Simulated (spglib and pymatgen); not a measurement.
## BaYb2CoO5: a form to analyse

The cell below is in an arbitrary setting: basis, origin, orientation and order of atoms are not standard.

```
BaYb2CoO5
1.0
  -12.16244     0.00000     7.02725
    0.00000     5.65861    -7.02725
  -12.16244    -5.65861     7.02725
Ba Co O Yb
4 4 20 8
Direct
  0.52640   0.82286   0.42171
  0.52640   0.61202   0.71087
  0.16956   0.67970   0.27855
  0.16956   0.46886   0.56771
  0.40552   0.99159   0.09044
  0.29044   0.30013   0.89898
  0.40552   0.68505   0.28390
  0.29044   0.60667   0.70552
  0.48697   0.75390   0.62130
  0.48697   0.22274   0.59014
  0.64290   0.26163   0.63398
  0.50606   0.03009   0.90244
  0.04298   0.80338   0.90223
  0.50606   0.89847   0.27082
  0.20899   0.06898   0.39928
  0.67189   0.06898   0.93638
  0.67189   0.53782   0.90522
  0.05306   0.03009   0.35544
  0.02407   0.75390   0.08420
  0.02407   0.22274   0.05304
  0.64290   0.39325   0.26560
  0.65298   0.48834   0.08719
  0.18990   0.39325   0.71860
  0.65298   0.69338   0.79223
  0.20899   0.53782   0.36812
  0.04298   0.59834   0.19719
  0.18990   0.26163   0.08698
  0.05306   0.89847   0.72382
  0.71476   0.23091   0.82976
  0.70379   0.96565   0.56450
  0.98120   0.46447   0.06332
  0.70379   0.11445   0.21330
  0.98120   0.06081   0.15966
  0.99217   0.32607   0.42492
  0.99217   0.17727   0.77612
  0.71476   0.82725   0.92610
```

Problem. Determine the space group and list the independent atoms.

Solution. Orthorhombic, point group mmm, Pearson symbol oP36; the primitive cell holds 36 atoms. Sites, in one of the equivalent choices of origin:

Space group Pnma (No. 62); a = 12.1624 Å, b = 5.6586 Å, c = 7.0273 Å, α = 90.00°, β = 90.00°, γ = 90.00°

| atom | site | symmetry | x | y | z |
|---|---|---|---|---|---|
| Ba | 4c | .m. | 0.1054 | 0.7500 | 0.0716 |
| Yb | 4c | .m. | 0.0744 | 0.2500 | 0.3942 |
| Yb | 4c | .m. | 0.2982 | 0.2500 | 0.1168 |
| Co | 4c | .m. | 0.1533 | 0.2500 | 0.8075 |
| O | 4c | .m. | 0.1025 | 0.2500 | 0.0550 |
| O | 8d | 1 | 0.2344 | 0.5185 | 0.3425 |
| O | 8d | 1 | 0.0658 | 0.0235 | 0.6816 |

The structure is the DFT-relaxed one (GGA, GGA+U or r2SCAN) of Materials Project entry mp-21083. By spglib and pymatgen, symprec 0.01 Å.
